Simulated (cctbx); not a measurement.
## Which space group?

Cell: a = 8.4970 Å, b = 8.4970 Å, c = 5.0880 Å, α = 90.00°, β = 90.00°, γ = 90.00°. Expected content of the cell: Pt16 Sm2 Ni2 Ti4.

The data are simulated with cctbx, not measured: Ag Kα, λ = 0.56087 Å, to d = 0.6 Å, 95 % of the full sphere, strongest reflection 20000 counts, noise from counting, a 6 % proportional error and a noise floor of 2 counts (s.d.); no absorption.

Tests on the unmerged data give:

```text
6777 reflections to d = 0.600 A
centring   violations  <I/sigma> of those
    A       2684 of  3346      9.4
    B       2673 of  3351      9.3
    C       2489 of  3399      8.8
    I       2653 of  3387      9.4
    R       3472 of  4517      9.1
    F       3923 of  5048      9.1
Laue class    unique    Rint  (classes that these axes allow; Friedel mates merged)
P -1             3565   0.040
P 1 2/m 1        1888   0.048
P 1 1 2/m        1947   0.047
P 2/m 1 1        1888   0.047
P m m m          1076   0.051
P 4/m             978   0.051
P 4/m m m         576   0.053
space group    extra absences  I>4sigma  <I/sigma>
P 4 2 2                 0          0         -  acentric
P 4 21 2               25          0       0.2  acentric
P 4 m m                 0          0         -  acentric
P 4 b m               366          0       0.0  acentric
P -4 2 m                0          0         -  acentric
P -4 21 m              25          0       0.2  acentric
P -4 m 2                0          0         -  acentric
P -4 b 2              366          0       0.0  acentric
P 4/m m m               0          0         -  centric
P 4/m b m             366          0       0.0  centric
Wilson B = 0.31 A^2   <|E^2-1|> = 0.904 (0.968 centric, 0.736 acentric)   E^2>4: 3.8 %
shell (A)         n   <I/sigma>
 8.50 - 1.20     91     28.9
 1.20 - 0.95     74     33.5
 0.95 - 0.83     70     28.5
 0.83 - 0.76     70     31.0
 0.76 - 0.70     67     29.8
 0.70 - 0.66     66     27.9
 0.66 - 0.63     69     25.5
 0.63 - 0.60     69     27.1
```

**Question.** What are the lattice type, the Laue class and the likely space group?

Every centring test has many violations, so the lattice is primitive.

Rint stays low (0.040 to 0.053) up to P 4/m m m, the highest class in these axes.

10 settings pass the absence test. The most absences obeyed, 366, belong to P 4 b m, P -4 b 2 and P 4/m b m, which absences can't tell apart.

⟨|E²−1|⟩ = 0.904 leans to a centrosymmetric structure. The Wilson B of 0.31 Å² means U ≈ 0.0039 Å².

The true group is P4/mbm (no. 127), Laue class 4/mmm, centrosymmetric. The tables only narrow the choice to the tied entries; cell content, site symmetry and trial solutions must settle it.

This is a model crystal, built by substitution and not relaxed, with assumed displacement parameters.

Cost of the run (cctbx, space-group search, SmTi2NiPt8): 0.37 s of wall time on 1 thread of Arm Neoverse V2, shared host.

[Logs are printed without paths, hosts, clocks, repeated set-up lines and the standing remarks that a program may print on its own settings, such as how far it seeks lower states.]
